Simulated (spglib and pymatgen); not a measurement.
Li₃Co(NiO₃)₂: one structure

```
CELL_PARAMETERS angstrom
      6.46054    -1.42253     0.00000
      6.46054     1.42253     0.00000
     -1.31046     0.00000     5.61588
ATOMIC_POSITIONS crystal
  Li 0.00000 0.00000 0.00000
  Li 0.66382 0.66382 0.32645
  Li 0.33618 0.33618 0.67355
  Co 0.00000 0.00000 0.50000
  Ni 0.66405 0.66405 0.83362
  Ni 0.33595 0.33595 0.16638
  O  0.15369 0.15369 0.59661
  O  0.84631 0.84631 0.40339
  O  0.49892 0.49892 0.72432
  O  0.50108 0.50108 0.27568
  O  0.83135 0.83135 0.93452
  O  0.16865 0.16865 0.06548
```

Question: Compute the reciprocal basis b1, b2, b3 (a_i·b_j = 2π δ_ij).

Answer: rows in 1/Å:
```
 0.4863  -2.2085   0.1135
 0.4863   2.2085   0.1135
 0.0000   0.0000   1.1188
```

Zone volume 2.403 Å⁻³.

Question: How many irreducible k-points remain of a Γ-centred 12×12×6 mesh, with time reversal?

Answer: 242 of 864.

Coordinates from mp-754316 of the Materials Project (computed, not measured). Analysis: spglib and pymatgen, 0.01 Å.
